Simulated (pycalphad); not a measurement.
Source of the numbers: pycalphad with the COST 507 light-alloy database (1999); pressure 1 atm. The data set is of 1999 and partly superseded. Amounts are mole fractions of atoms.

Task: Compare equilibrium and Scheil-Gulliver solidification of Al-3.41Sn-4.59Zn (at.%).

Result: Both start at the liquidus, 625 °C. In full equilibrium the last liquid goes at 201 °C (range 424 K), and at 187 °C the alloy holds fcc + bct (Sn). With no diffusion in the solid (Scheil-Gulliver, steps of 2 K) the liquid lasts to an invariant point at 197 °C (range 428 K), where the last 0.04 of it freezes; the solid then holds fcc 0.95, bct (Sn) 0.03, hcp (Zn) 0.02.

```tsv
last step ahead of the change, T (°C)	liquid left there	liquid composition there (at.%)	solids forming below it
625	1.00	3.4 Sn, 4.6 Zn	fcc
281	0.06	59.6 Sn, 35.4 Zn	fcc + hcp (Zn)
197	0.04	85.4 Sn, 13.4 Zn	bct (Sn) + fcc + hcp (Zn)
```
Solids once formed stay as they are in this model, so peritectic reactions do not proceed; the changes are located to one step.
